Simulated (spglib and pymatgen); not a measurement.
Space group P-3m1 (No. 164); a = 3.454 Å, b = 3.454 Å, c = 9.989 Å, α = 90.00°, β = 90.00°, γ = 120.00°

| atom | site | symmetry | x | y | z |
|---|---|---|---|---|---|
| Zr | 2d | 3m. | 0.3333 | 0.6667 | 0.3765 |
| Br | 2d | 3m. | 0.6667 | 0.3333 | 0.1826 |

In the conventional cell, repeated periodically, the Br atom at (0.6667, 0.3333, 0.1826) of the first cell is removed; no atom relaxes.

**Question.** What space group results, and how do the sites split?

**Answer.** Trigonal, point group 3m (order 6, from 12), Pearson symbol hP3. Sites in one of the equivalent settings:

Space group P3m1 (No. 156); a = b = 3.4544 Å, c = 9.9889 Å, α = β = 90.00°, γ = 120.00°

```tsv
atom	site	symmetry	x	y	z
Zr	1c	3m.	0.6667	0.3333	0.6235
Zr	1b	3m.	0.3333	0.6667	0.3765
Br	1b	3m.	0.3333	0.6667	0.8174
```

The structure is the DFT-relaxed one (GGA, GGA+U or r2SCAN) of Materials Project entry mp-1066783. By spglib and pymatgen, symprec 0.01 Å.
